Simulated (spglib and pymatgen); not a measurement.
## Pr(SiAg)$_{2}$: a form to analyse

```cif
data_Ag4Pr2Si4
_chemical_formula_sum 'Pr2 Si4 Ag4'
_space_group_name_H-M_alt 'I4/mmm'
_space_group_IT_number 139
_space_group_name_Hall '-I 4 2'
_cell_length_a 4.25238
_cell_length_b 4.25238
_cell_length_c 10.68035
_cell_angle_alpha 90.000
_cell_angle_beta 90.000
_cell_angle_gamma 90.000
loop_
_atom_site_label
_atom_site_type_symbol
_atom_site_symmetry_multiplicity
_atom_site_Wyckoff_symbol
_atom_site_fract_x
_atom_site_fract_y
_atom_site_fract_z
_atom_site_occupancy
Pr1 Pr 2 a 0.00000 0.00000 0.00000 1
Si1 Si 4 e 0.00000 0.00000 0.39116 1
Ag1 Ag 4 d 0.00000 0.50000 0.25000 1
```

Task: Compute the powder pattern for Cu Kα1 radiation (λ = 1.54056 Å).

Result: Simulated powder pattern, Cu Kα1, λ = 1.54056 Å (kinematic, ideal powder, no thermal factors, no anomalous dispersion; the 30 strongest lines at most, above 1 %, up to 2θ = 90°):

| 2θ (°) | I/Imax (%) | hkl |
|---|---|---|
| 16.59 | 5.7 | (002) |
| 22.49 | 18 | (101) |
| 32.78 | 22 | (103) |
| 33.53 | 18 | (004) |
| 34.19 | 100 | (112) |
| 42.48 | 34 | (200) |
| 45.39 | 5.7 | (114) |
| 45.90 | 1.5 | (202) |
| 47.60 | 10 | (105) |
| 48.59 | 4.9 | (211) |
| 54.67 | 10.0 | (213) |
| 55.18 | 17 | (204) |
| 60.38 | 14 | (116) |
| 61.64 | 11 | (220) |
| 64.87 | 2.0 | (107) |
| 65.68 | 7.8 | (215) |
| 68.72 | 1.1 | (206) |
| 70.48 | 3.3 | (008) |
| 71.59 | 2.2 | (303) |
| 72.03 | 7.4 | (224) |
| 72.41 | 21 | (312) |
| 79.79 | 1.9 | (314) |
| 80.67 | 2.2 | (217) |
| 81.41 | 2.2 | (305) |
| 82.16 | 1.1 | (321) |
| 85.89 | 7.9 | (208) |
| 86.95 | 2.8 | (323) |

The structure is the DFT-relaxed one (GGA, GGA+U or r2SCAN) of Materials Project entry mp-31203. (spglib and pymatgen; tolerance 0.01 Å.)
